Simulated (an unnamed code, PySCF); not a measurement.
Gas-phase reaction in SMILES: C1[C@H]2C[C@@H]12 + 6 C (CH4) -> 5 CC (C2H6) [ethane]
Each molecule is optimised on its own at B3LYP-D3(BJ)/def2-TZVP (unnamed code).
Geometry of the first species:
SMILES: C1[C@H]2C[C@@H]12
```xyz
10

C     -0.0068     1.1349     0.3090
C      0.0062    -1.1329     0.3165
C      0.7428     0.0032    -0.3166
C     -0.7422    -0.0053    -0.3179
H     -0.0083     1.2368     1.3937
H     -0.0117     2.0774    -0.2278
H      0.0058    -1.2276     1.4018
H      0.0121    -2.0789    -0.2142
H      1.4255     0.0044    -1.1486
H     -1.4234    -0.0119    -1.1511
```

Quantity: bond separation energy (enthalpy at 298 K, with B3LYP-D3(BJ) rigid-rotor harmonic-oscillator terms from PySCF), in kcal/mol. Cores are frozen in the correlated levels unless marked. No spin-orbit coupling. No relativistic terms. CBS marks a two-point X^-3 extrapolation of the correlation energy; Hartree-Fock from the larger set. [CCSD(T)-MP2]/basis is that difference in the basis named.

From measured enthalpies of formation at 298 K: -45.1 kcal/mol (C1[C@H]2C[C@@H]12 51.9, G2/97 table; C (CH4) -17.8, ATcT 1.112; CC (C2H6) -20.0, ATcT 1.112). It holds spin-orbit effects, which the calculations lack, and core correlation, which the frozen-core levels lack. This is an older compilation, not checked against later work.

```json
[
 {"level": "PBE0-D3(BJ)/def2-TZVPD", "program": "unnamed code + dftd3", "bond separation energy (kcal/mol)": "-49.8", "error against measurement": "-4.7"},
 {"level": "PBE0/def2-QZVPP", "program": "unnamed code", "bond separation energy (kcal/mol)": "-47.6", "error against measurement": "-2.5"},
 {"level": "wB97X/def2-TZVPD", "program": "unnamed code", "bond separation energy (kcal/mol)": "-48.8", "error against measurement": "-3.7"},
 {"level": "RI-MP2/CBS(cc-pVTZ,cc-pVQZ)", "program": "unnamed code", "bond separation energy (kcal/mol)": "-45.1", "error against measurement": "0.0"},
 {"level": "SCS-MP2/aug-cc-pVDZ", "program": "unnamed code", "bond separation energy (kcal/mol)": "-50.6", "error against measurement": "-5.5"},
 {"level": "CCSD(T)/cc-pwCVTZ", "program": "unnamed code", "bond separation energy (kcal/mol)": "-48.6", "error against measurement": "-3.5"},
 {"level": "RI-MP2/CBS(cc-pVTZ,cc-pVQZ)+[CCSD(T)-MP2]/cc-pVTZ", "program": "unnamed code", "bond separation energy (kcal/mol)": "-48.4", "error against measurement": "-3.3"}
]
```
